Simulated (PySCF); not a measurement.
Gas-phase reaction: 2 SiHF + 4 SiH2F + H2O2 ⇌ 2 SiF3OH + 2 Si2H5

Computed with PySCF and rigid-rotor harmonic-oscillator thermochemistry at 1 bar. S°(298 K) at PBE0/def2-TZVP differs from the NASA 1993 table for H2O2 (-8 J/mol/K); whether the harmonic model or the table's entry is off was not settled. † marks an energy on the PBE0/def2-TZVP geometry and frequencies; other levels use their own. MP2 and CCSD(T) freeze the core. 6-31G* has spherical d functions here. Open shells (unrestricted): SiH2F (multiplicity 2), Si2H5 (multiplicity 2); the rest are closed-shell singlets. B3LYP is the form with VWN-RPA correlation. No R ln 2 is added for the mirror-image form of H2O2. SiHF, SiH2F, SiF3OH, Si2H5: computed as isolated molecules; such fragments, hydroxides, amides, oligomers or adducts are transient or little studied in the gas. MP2 isn't extrapolated to the basis-set limit; its ΔH°(298 K) is -1443.2 kJ in def2-SVP and -1497.2 kJ in def2-TZVPP. CCSD(T) isn't extrapolated to the basis-set limit; its ΔH°(298 K) is -1387.8 kJ in def2-SVP and -1458.7 kJ in def2-TZVPP. The harmonic model lacks anharmonicity and excited electronic states, which grow with temperature; levels with a mode under 35 cm⁻¹ are left out. Internal rotation in H2O2, SiF3OH, Si2H5 is treated as a harmonic vibration of one conformer, which makes the entropy rough.

ΔH° and ΔS° at 298 K: B3LYP/6-31G* -1376 kJ, -481 J/K; CCSD(T)/def2-TZVPP† -1459 kJ, -488 J/K; HF/6-31G* -1378 kJ, -489 J/K; HF/def2-TZVP† -1382 kJ, -488 J/K; MP2/def2-TZVPP† -1497 kJ, -488 J/K; PBE/def2-SVP -1361 kJ, -480 J/K.

Q: With the heat capacities included, give log10 K (1 bar) at 600, 800, 1000, 1600, 2500 K from B3LYP/6-31G*, CCSD(T)/def2-TZVPP†, HF/6-31G*, HF/def2-TZVP†, MP2/def2-TZVPP†, PBE/def2-SVP.

A: 
| T (K) | B3LYP/6-31G* | CCSD(T)/def2-TZVPP† | HF/6-31G* | HF/def2-TZVP† | MP2/def2-TZVPP† | PBE/def2-SVP |
|---|---|---|---|---|---|---|
| 600 | 95.0 | 101.9 | 94.8 | 95.2 | 105.2 | 93.8 |
| 800 | 65.4 | 70.5 | 65.2 | 65.5 | 73.0 | 64.6 |
| 1000 | 47.8 | 51.8 | 47.5 | 47.8 | 53.8 | 47.1 |
| 1600 | 21.7 | 24.1 | 21.4 | 21.6 | 25.3 | 21.3 |
| 2500 | 6.4 | 7.8 | 6.1 | 6.2 | 8.6 | 6.2 |
